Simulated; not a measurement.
# Stack of 2H-MoSSe under Hf2NOF MXene, upper layer turned by 180° in a perpendicular field, part 3 of 3

Aim: how the stack of 2H-MoSSe under Hf2NOF MXene, upper layer turned by 180° screens a field along its normal, and what the field does to its bands. A positive field points along +c.

Plane-wave DFT, PBE-D3(BJ), built-in PAW (the session's first sound run).

So far. Step 7 (Atoms held, field -0.3 V/Å): The dipole is -0.252 e·Å, -0.184 e·Å from its value without field. Step 8 (Response, atoms held): The induced dipole is that of a conductor 12.53 Å thick.

## 9. With spin-orbit coupling, k-mesh 12×12×1

This step: plane-wave DFT, PBE, fully relativistic PAW with spin-orbit coupling.

Heavy atoms split their bands by spin-orbit coupling, so this run uses fully relativistic files and two-component states.

input.yaml reads:

```yaml
crystal:
  lattice:
    - [3.2029931055, 0.0, 0.0]
    - [-1.6014965527, 2.7738733975, 0.0]
    - [0.0, 0.0, 28.856346274]
  atoms:
    - { symbol: Se, position: [0.3333333333, 0.6666666667, 0.3118897976] }
    - { symbol: Mo, position: [0.0, 0.0, 0.3714271085] }
    - { symbol: S, position: [0.3333333333, 0.6666666667, 0.424567667] }
    - { symbol: F, position: [0.0, 0.0, 0.5185030423] }
    - { symbol: Hf, position: [0.6666666667, 0.3333333333, 0.5651954084] }
    - { symbol: "N", position: [0.3333333333, 0.6666666667, 0.6082292821] }
    - { symbol: Hf, position: [0.0, 0.0, 0.6533054868] }
    - { symbol: O, position: [0.6666666667, 0.3333333333, 0.6881102024] }
kpoints:
  mp_grid: { grid: [12, 12, 1] }
  band_path: { path: [[0, 0, 0], [0.12, 0, 0]], npoints: 24 }
hamiltonian:
  xc: pbe
  pseudopotentials: { kind: paw_fr }
magnetization:
  noncollinear: true
  spin_orbit: true
scf:
  occupations: { method: fermi_dirac, width: 0.02585 }
  convergence: { dr2_threshold: 1.0e-09 }
efield:
  axis: 3
  dipole_correction: true
  ramp_position: 0.97
  ramp_width: 0.06
  amplitude: 0
output:
  write_potential: true
  write_density: true
  volumetric_format: npy
```

Started as:

```sh
$ dft run input.yaml --threads 4 --pin off --max-ram 6144MiB --backend cpu --events-out ev --progress --plain --runs-dir out
```

Numbers of over 12 decimals in the logs are rounded to 6 here.

The program printed:

```text
[...]
non-collinear run that drives no moment, with spin-orbit: no starting moment large enough to seed its density (crystal.atoms[].spin), no starting occupations that ask for one, no magnetisation constraint and no magnetic field, so the semilocal B_xc is pinned to zero
Crystal: 8 atoms, lattice volume = 256.380 Å³
Basis set: ecut = 420 eV, 5101 PW (Γ)
Bands: 128, of which v1, the nominal top of the filled ones, is band 106 counted from 1 (105 counted from 0)
Symmetry: 6 space group operations + 6 with time reversal
[...]
k-points: 19 of 144 (time reversal used)
Projection manifold: j_resolved (fully-relativistic pseudo-atomic orbitals)
[...]
SCF iter   1: F=—  HF=-44583.265681 eV  |F-HF|=—  |Δ(HF+E_count)|=         —  Δρ=8.29e-2  dr2=2.73e1  dr2_m=0.00e0 (ungated)  ethr=3.10e-3  |M|=0.00e0 ∫|m|=0.00e0 μB  |m|>n=0.0e0 m-floor=0.0e0 τ_xc=0.0e0  β_m=1.00  p=0.000 e·Å  D=4.74e-6 V/Å  ΔV_dip=-0.00 eV  dr2_dipole=1.99e0  V_vac-E_F(+/−)=6.20/6.20 eV  ⟨swp⟩=8.4  Hψ=12538  notcnv=0  defer=5
[...]
spin=Noncollinear: LDOS preconditioning applied to the charge; magnetization (m_x, m_y, m_z) channels mix plain (no charge-response kernel on spin).
SCF iter   2: F=—  HF=-44586.307176 eV  |F-HF|=—  |Δ(HF+E_count)|=    3.04e0  Δρ=1.26e-1  dr2=4.50e1  dr2_m=0.00e0 (ungated)  ethr=3.10e-3  |M|=0.00e0 ∫|m|=0.00e0 μB  |m|>n=0.0e0 m-floor=0.0e0 τ_xc=0.0e0  β_m=0.51  p=0.043 e·Å  D=3.02e-2 V/Å  ΔV_dip=-0.87 eV  dr2_dipole=2.52e-1  V_vac-E_F(+/−)=3.74/4.61 eV  ⟨swp⟩=4.2  Hψ=6624  notcnv=0  defer=288
[...]
SCF iter  29: F=-44577.188974 eV  HF=-44577.188974 eV  |F-HF|=5.53e-10  |Δ(HF+E_count)|=  1.38e-10  Δρ=2.96e-7  dr2=3.02e-10  dr2_m=0.00e0 (ungated)  ethr=1.00e-12  |M|=0.00e0 ∫|m|=0.00e0 μB  |m|>n=0.0e0 m-floor=0.0e0 τ_xc=0.0e0  p=-0.071 e·Å  D=-5.02e-2 V/Å  ΔV_dip=1.45 eV  dr2_dipole=1.78e-11  V_vac-E_F(+/−)=5.03/3.58 eV  ⟨swp⟩=15.3  Hψ=11060  notcnv=0
SCF 1 converged in 29 iterations: F = -44577.188974 eV  dr2 = 3.02e-10
[...]
SCF converged after 29 iterations
Magnetization: |M| = 0.0000 μB,  M = (+0.0000, +0.0000, +0.0000) μB
Absolute magnetization: 0.0000 μB (∫|m|)
  site 0: m = (+0.0000, +0.0000, +0.0000) μB, |m| = 0.0000 μB  (R = 1.04 Å)
  site 1: m = (+0.0000, +0.0000, +0.0000) μB, |m| = 0.0000 μB  (R = 0.99 Å)
  site 2: m = (+0.0000, +0.0000, +0.0000) μB, |m| = 0.0000 μB  (R = 0.99 Å)
  site 3: m = (+0.0000, +0.0000, +0.0000) μB, |m| = 0.0000 μB  (R = 0.94 Å)
  site 4: m = (+0.0000, +0.0000, +0.0000) μB, |m| = 0.0000 μB  (R = 0.92 Å)
  site 5: m = (+0.0000, +0.0000, +0.0000) μB, |m| = 0.0000 μB  (R = 0.92 Å)
  site 6: m = (+0.0000, +0.0000, +0.0000) μB, |m| = 0.0000 μB  (R = 0.87 Å)
  site 7: m = (+0.0000, +0.0000, +0.0000) μB, |m| = 0.0000 μB  (R = 0.87 Å)
Free energy (F): -44577.188974 eV
[...]
Internal energy: -44577.185188 eV  (E = F + TS)
E sigma→0 (E₀):  -44577.187081 eV
Entropy (-TS):   -0.003786 eV (-0.473 meV/atom)
Fermi energy:    4.965125 eV
Dipole field:    D = -0.050215 V/Å  (p = -0.071147 e·Å, saw-weighted, corrected)
Work function:   Φ+ = 5.0331 eV   Φ− = 3.5841 eV
[...]
--- Band table (eV; the first three rows and the last of 19) ---
  k-point 0: bands = [... 102 lower, 3.1618, 3.1618, 5.2468, 5.2468, 5.3280, 5.3280, 5.5777, 5.5777, ... 18 higher]
  k-point 1: bands = [... 102 lower, 3.1262, 3.1538, 4.9554, 5.0692, 5.3778, 5.4604, 5.6321, 5.7102, ... 18 higher]
  k-point 2: bands = [... 102 lower, 2.9454, 2.9702, 4.4504, 4.5148, 5.4055, 5.4178, 5.5294, 5.6888, ... 18 higher]
  k-point 18: bands = [... 102 lower, 3.2208, 3.3868, 5.0153, 5.0285, 5.5246, 5.5314, 5.6669, 5.8084, ... 18 higher]
```

The job ended after 2.9 min (4 threads of Arm Neoverse V2, shared host; peak memory 3.3 GiB).

This step gave:

| Property | Result |
| --- | --- |
| energy at zero smearing | -44577.1871 eV |
| work function, upper face | 5.033 eV |
| work function, lower face | 3.584 eV |
| dipole along the normal | -0.07115 e·Å |
| step between the vacuum levels | 1.449 eV |

The electronic bands at the labelled points (eV, zero at the Fermi level):

| point | band 101 | band 102 | band 103 | band 104 | band 105 | band 106 | band 107 | band 108 |
| --- | --- | --- | --- | --- | --- | --- | --- | --- |
| Γ | -2.70 | -2.70 | -1.80 | -1.80 | 0.28 | 0.28 | 0.36 | 0.36 |
| halfway | -2.73 | -2.68 | -1.82 | -1.80 | 0.10 | 0.23 | 0.38 | 0.43 |
| end | -2.78 | -2.67 | -1.89 | -1.86 | -0.21 | -0.13 | 0.47 | 0.62 |

The work function of the upper face is 5.03 eV.

## 10. Spin splitting near the zone centre, field 0

This step: plane-wave DFT, PBE, fully relativistic PAW with spin-orbit coupling; spin splitting near the zone centre.

Levels that meet at the zone centre are followed outwards; a split that grows in proportion to k gives the Rashba parameter as ΔE/2k.

This step gave:

| Quantity | Value |
| --- | --- |
| largest split over 2k that stays linear in k | 1.110 eV Å |

Groups of levels that meet at the zone centre and whose split, tested at two k, grows in proportion to k or stays under 1 meV; groups that fail this test are left out. Spin splitting, by row:

| level at the first point (eV from the Fermi level) | states | split at k = 0.034 1/A (eV) | split over 2k (eV Å) |
| --- | --- | --- | --- |
| -1.803 | 2 | 0.0063 | 0.09271 |
| 0.2816 | 2 | 0.052 | 0.7652 |
| 0.6126 | 2 | 0.0647 | 0.9521 |
| 2.313 | 2 | 0.0754 | 1.11 |

## 11. With spin-orbit coupling, k-mesh 12×12×1, field 0.3 V/Å

This step: plane-wave DFT, PBE, fully relativistic PAW with spin-orbit coupling.

The same in a field along the normal.

Edit input.yaml of step 9 so:

```diff
@@ -31,3 +31,3 @@
   ramp_width: 0.06
-  amplitude: 0
+  amplitude: 0.3
 output:
```

The program printed:

```text
[...]
Crystal: 8 atoms, lattice volume = 256.380 Å³
Basis set: ecut = 420 eV, 5101 PW (Γ)
Bands: 128, of which v1, the nominal top of the filled ones, is band 106 counted from 1 (105 counted from 0)
Symmetry: 6 space group operations + 6 with time reversal
[...]
k-points: 19 of 144 (time reversal used)
[...]
k-point 0: bands = [... 102 lower, 3.0847, 3.0847, 5.1884, 5.1884, 5.2699, 5.2699, 5.5192, 5.5192, ... 18 higher]
  k-point 1: bands = [... 102 lower, 3.0506, 3.0794, 4.8973, 5.0114, 5.3195, 5.4021, 5.5739, 5.6525, ... 18 higher]
  k-point 2: bands = [... 102 lower, 2.8727, 2.8983, 4.3943, 4.4591, 5.3146, 5.3270, 5.4633, 5.6262, ... 18 higher]
  k-point 18: bands = [... 102 lower, 3.1469, 3.3125, 4.9428, 4.9558, 5.4647, 5.4702, 5.6073, 5.7496, ... 18 higher]
[key lines of the parts left out:]
SCF converged after 25 iterations
Magnetization: |M| = 0.0000 μB,  M = (+0.0000, +0.0000, +0.0000) μB
Free energy (F): -44577.195263 eV
Fermi energy:    4.893224 eV
Dipole field:    D = 0.079917 V/Å  (p = 0.113231 e·Å, saw-weighted, corrected)
```

Run time: 2.8 min. Hardware: 4 threads; peak memory 3.3 GiB.

This step gave:

| Property | Result |
| --- | --- |
| energy at zero smearing | -44577.1929 eV |
| dipole along the normal | 0.1132 e·Å |

The dipole is 0.113 e·Å.

## 12. Spin splitting near the zone centre, field 0.3 V/Å

This step: plane-wave DFT, PBE, fully relativistic PAW with spin-orbit coupling; spin splitting near the zone centre.

Numbers from this step:

| Property | Result |
| --- | --- |
| largest split over 2k that stays linear in k | 1.089 eV Å |

## 13. Varying the input

This step: plane-wave DFT, PBE-D3(BJ), built-in PAW.

A run with a changed input: it repeats the earlier run at 0.1 V/Å with efield.dipole_correction from true to false.

input.yaml, the sections that differ from step 11:

```yaml
kpoints:
  mp_grid: { grid: [18, 18, 1] }
  band_path:
    path: [[0, 0, 0], [0.5, 0, 0], [0.33333333, 0.33333333, 0], [0, 0, 0]]
    npoints: 16
hamiltonian:
  xc: pbe
  dispersion: d3bj
scf:
  occupations: { method: fermi_dirac, width: 0.02585 }
  convergence: { dr2_threshold: 1.0e-10 }
efield:
  axis: 3
  dipole_correction: false
  ramp_position: 0.97
  ramp_width: 0.06
  amplitude: 0.1
# crystal, output: as in step 11
# magnetization: removed
```

The program printed:

```text
[...]
Crystal: 8 atoms, lattice volume = 256.380 Å³
Basis set: ecut = 420 eV, 5101 PW (Γ)
Bands: 64, of which v1, the nominal top of the filled ones, is band 53 counted from 1 (52 counted from 0)
Symmetry: 6 space group operations
[...]
k-points: 37 of 324 (time reversal used)
[...]
SCF iter   1: F=—  HF=-44540.854733 eV  |F-HF|=—  |Δ(HF+E_count)|=         —  Δρ=5.78e-3  dr2=6.46e-1  ethr=1.77e-3  p=-0.073 e·Å  V_vac-E_F(+/−)=5.60/2.82 eV  ⟨swp⟩=8.3  Hψ=9749  notcnv=0  defer=12
[...]
SCF iter  12: F=-44540.820880 eV  HF=-44540.820880 eV  |F-HF|=9.46e-11  |Δ(HF+E_count)|=  1.09e-10  Δρ=8.79e-8  dr2=6.11e-11  ethr=1.00e-12  p=-0.010 e·Å  V_vac-E_F(+/−)=5.61/2.94 eV  ⟨swp⟩=14.3  Hψ=10475  notcnv=0
SCF 1 converged in 12 iterations: F = -44540.820880 eV  dr2 = 6.11e-11
[...]
SCF converged after 12 iterations
Free energy (F): -44540.820880 eV
[...]
Internal energy: -44540.814167 eV  (E = F + TS)
E sigma→0 (E₀):  -44540.817524 eV
Entropy (-TS):   -0.006713 eV (-0.839 meV/atom)
Fermi energy:    4.988616 eV
Dipole field:    D = -0.007383 V/Å  (p = -0.010460 e·Å, saw-weighted)
Work function:   not extracted (applied field tilts the vacuum); planar V_es + V_field profile in the machine report
[...]
--- Band table (eV; the first three rows and the last of 37) ---
  k-point 0: bands = [... 49 lower, 2.2130, 2.2130, 3.1589, 5.3212, 5.3212, 5.3304, 6.1336, 6.2111, ... 7 higher]
  k-point 1: bands = [... 49 lower, 2.1484, 2.2320, 3.1541, 5.1127, 5.3864, 5.4510, 6.0786, 6.2422, ... 7 higher]
  k-point 2: bands = [... 49 lower, 1.9919, 2.2368, 3.1081, 4.7993, 5.5114, 5.5813, 5.8421, 5.9503, ... 7 higher]
  k-point 36: bands = [... 49 lower, 0.6760, 1.0846, 3.3146, 5.0369, 5.4864, 5.6625, 6.0376, 6.4706, ... 7 higher]
```

Run time: 30 s. Hardware: 4 threads; peak memory 1.2 GiB; 2 min of CPU time.

| quantity | this run | earlier run | difference |
| --- | --- | --- | --- |
| dipole along the normal (e·Å) | -0.01046 | -0.005912 | -0.0045 |

With the dipole correction off, the periodic images add a field of their own to the typed one.

It moves by -0.00455 e·Å.

These numbers are not those of the isolated slab.

## 14. A changed input

An input spoilt on purpose, to show how the run answers: it repeats the earlier run at 0.1 V/Å with scf.mixing to algorithm: anderson, beta: 1.5, ndim: 1, preconditioner: none, and scf.max_iter set to 75.

Edit input.yaml of step 13 so:

```diff
@@ -25,5 +25,7 @@
   convergence: { dr2_threshold: 1.0e-10 }
+  mixing: { algorithm: anderson, beta: 1.5, ndim: 1, preconditioner: none }
+  max_iter: 75
 efield:
   axis: 3
-  dipole_correction: false
+  dipole_correction: true
   ramp_position: 0.97
```

The program printed:

```text
Error: invalid value for `scf.mixing.beta`: must be finite and in (0, 1]; got 1.5
```

Elapsed: 0.02 s, on 4 threads; peak memory 0.04 GiB.

The run ended with an error.

The program's message: “Error: invalid value for `scf.mixing.beta`: must be finite and in (0, 1]; got 1.5”

The fault put into the input: mixing far too strong.

## 15. Results

```yaml
gap_without_field: none
work_function_upper_face: 4.96 eV
step_between_the_vacuum_levels: 1.37 eV
equivalent_conductor_thickness_atoms_held: 12.5 Å
largest_split_over_2k_that_stays_linear_in_k_at_0_v_a: 1.11 eV Å
largest_split_over_2k_that_stays_linear_in_k_at_0p3_v_a: 1.09 eV Å
```

What this shows: The induced dipole equals that of a perfect conductor 12.53 Å thick, while the outer atoms lie 10.86 Å apart. The two faces differ: the vacuum level above lies 1.37 eV higher than the one below. There is no gap over 0.03 eV, with or without the field. The main runs have no spin polarisation; a magnetic state could lie lower and would change these results. The field series itself is without spin-orbit coupling. The MXene's terminations sit over the metal atoms of its far layer; the site over carbon or nitrogen, which some compounds prefer, was not run.

[Logs are printed without paths, hosts, clocks, repeated set-up lines and the standing remarks that a program may print on its own settings, such as how far it seeks lower states.]

[Hosts, paths, dates, database ids (printed as entryN), source tags and the programs' standing remarks are cut or masked in the printed files.]

[Maps of the electrostatic potential energy from the program leave out the sawtooth potential of an applied field or a dipole correction, so their vacuum need not be flat; planar profiles and work functions include it.]
